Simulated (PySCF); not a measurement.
Gas-phase reaction: SnI4 + SnF3 → 2 SnI2 + 3 F

Method: PySCF energies plus ideal-gas RRHO corrections (1 bar). † marks an energy on the PBE0/def2-TZVP geometry and frequencies; other levels use their own. MP2 and CCSD(T) freeze the core. Open shells (unrestricted): SnF3 (multiplicity 2), F (multiplicity 2, electronic degeneracy 6); the rest are closed-shell singlets. Spin-orbit splitting is ignored; it lowers the true energy and changes the entropy of F. B3LYP is the form with VWN-RPA correlation. I, Sn: scalar-relativistic def2 core potential, no spin-orbit coupling. SnF3: computed as isolated molecules; such fragments, hydroxides, amides, oligomers or adducts are transient or little studied in the gas. MP2 isn't extrapolated to the basis-set limit; its ΔH°(298 K) is 1032.2 kJ in def2-SVP and 1081.5 kJ in def2-TZVPP. CCSD(T) isn't extrapolated to the basis-set limit. The harmonic model lacks anharmonicity and excited electronic states, which grow with temperature; levels with a mode under 35 cm⁻¹ are left out. Soft modes under 120 cm⁻¹ make the harmonic entropy rough for SnI4, SnI2.

```csv
level,"ΔE electronic, kJ","ΔH°(298 K), kJ","ΔS°(298 K), J/K","ΔG°(800 K), kJ"
B3LYP/def2-TZVP†,977,968,408,643
CCSD(T)/def2-SVP†,930,921,408,596
HF/def2-TZVP†,654,645,408,320
M06-2X/def2-TZVP†,1074,1065,408,740
MP2/def2-SVP†,1041,1032,408,707
MP2/def2-TZVPP†,1091,1081,408,756
PBE/def2-SVP,1035,1027,402,706
PBE/def2-TZVP†,1063,1054,408,729
PBE0/def2-SVP†,949,940,408,615
LDA/def2-TZVP†,1277,1268,408,943
```
ΔH° is lowest at HF/def2-TZVP† and highest at LDA/def2-TZVP†. No reference value is set beside these.
